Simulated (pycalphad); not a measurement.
All values are pycalphad results on the COST 507 light-alloy database (1999) (1 atm), not direct measurements. The database dates from 1999; later assessments differ in places, in temperatures and in the compounds included. Not assessed as a whole: an extrapolation from subsystems, which can miss ternary compounds. Amounts are mole fractions of atoms.

Q: Give the equilibrium state of Al-8.357Mg-1.92Cu-0.6505Zn (wt.%) at 547 °C.

A: FCC_A1, fraction 0.769, with 5.7 Mg, 0.66 Cu, 0.42 Zn wt.%; LIQUID, fraction 0.231, with 16.8 Mg, 6.0 Cu, 1.4 Zn wt.%.

Q: Give the equilibrium state of Al-8.357Mg-1.92Cu-0.6505Zn (wt.%) at 307 °C.

A: FCC_A1, fraction 0.878, with 4.7 Mg, 0.04 Cu, 0.31 Zn wt.%; TAU, fraction 0.122, with 33.2 Mg, 14.6 Cu, 2.9 Zn wt.%.

Database names, with the compositions (at.%) that they take in these runs: TAU: Al 52-55 Mg 39 Cu 4-8 Zn 1. FCC_A1 is fcc.
